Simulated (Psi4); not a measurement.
pentachlorodisilane (HCl₅Si₂), singlet, at a GFN2-xTB geometry. Base run: CAM-B3LYP/STO-3G in Psi4.

Psi4 was given this input:
```
memory 2 GB

molecule {
0 1
Cl    1.89046147   -1.95679434    0.61530951
Si    1.41286310   -0.23583106   -0.30689028
Cl    2.41863119    1.27150779    0.56293635
Si   -0.88879953    0.14194200   -0.21109408
Cl   -1.62786709    0.25563369    1.66827887
Cl   -1.34886418    1.87407233   -1.15443683
Cl   -1.87448790   -1.34741894   -1.16619750
H     1.87926045   -0.33456197   -1.68835575
}

set {
  basis sto-3g
}

energy('cam-b3lyp')
print_variables()
```

Variants of this job, named by their change:

```json
[
 {"change": "base", "ΔE vs base (mEh)": "0.000", "point group used": "c1", "SCF cycles": "7"},
 {"change": "molecule keys = symmetry c1", "ΔE vs base (mEh)": "0.000", "point group used": "c1", "SCF cycles": "7"},
 {"change": "jitter_ang = 0.002", "ΔE vs base (mEh)": "0.241", "point group used": "c1", "SCF cycles": "7"},
 {"change": "molecule keys = no_reorient", "ΔE vs base (mEh)": "0.000", "point group used": "c1", "SCF cycles": "7"},
 {"change": "molecule keys = symmetry c1, no_reorient, no_com", "ΔE vs base (mEh)": "0.000", "point group used": "c1", "SCF cycles": "7"}
]
```
